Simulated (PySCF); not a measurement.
Gas-phase reaction: 2 InCl3.NH3 ⇌ 2 InCl + 2 Cl2 + N2 + 3 H2

Method: PySCF energies plus ideal-gas RRHO corrections (1 bar). † marks an energy on the PBE0/def2-TZVP geometry and frequencies. MP2 freezes the core. All species are closed-shell singlets. B3LYP is the form with VWN-RPA correlation. In: scalar-relativistic def2 core potential, no spin-orbit coupling. Adducts (InCl3.NH3) have no counterpoise correction, and HF, PBE, BLYP, B3LYP and PBE0 lack dispersion. InCl3.NH3: computed as isolated molecules; such fragments, hydroxides, amides, oligomers or adducts are transient or little studied in the gas. MP2 isn't extrapolated to the basis-set limit.

MP2/def2-SVP† gives ΔH°(298 K) = 1052 kJ.

Q: What do PBE0/def2-QZVP†, PBE/def2-TZVP†, B3LYP/def2-TZVP† give?

A: PBE0/def2-QZVP†: 939 kJ; PBE/def2-TZVP†: 836 kJ; B3LYP/def2-TZVP†: 806 kJ. For scale, ΔH°(298 K) is 1052 kJ at this level, 941 kJ at ωB97M-V/def2-TZVP†, and runs from 698 to 1052 kJ over the 16 levels computed.
